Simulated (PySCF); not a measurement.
Al(F) cation (AlF), SMILES [F][Al] (connectivity only; charge and spin as stated), charge +1, multiplicity 2. Atoms are numbered in the order given.

```xyz
2

Al     0.0000     0.0000    -0.6580
F      0.0000     0.0000     0.9505
```
Charge +1, spin multiplicity 2.

The structure is a stationary point at B3LYP-D3(BJ)/def2-TZVPD. The multiplicity is an assumed one; other spin states were not compared.

Calculation: PBE0/pcH-1 (PySCF).

Unrestricted Kohn–Sham, ⟨S²⟩ = 0.751. Hyperfine tensors hold the contact and dipolar terms, without spin-orbit corrections.

Computed hyperfine couplings:
```csv
nucleus,A(iso) (MHz),A(iso) (G),dipolar principal values (MHz)
27Al no. 1,2621.7,935.5,"-36.1, -36.1, 72.2"
19F no. 2,144.4,51.5,"-189.6, -189.6, 379.3"
```
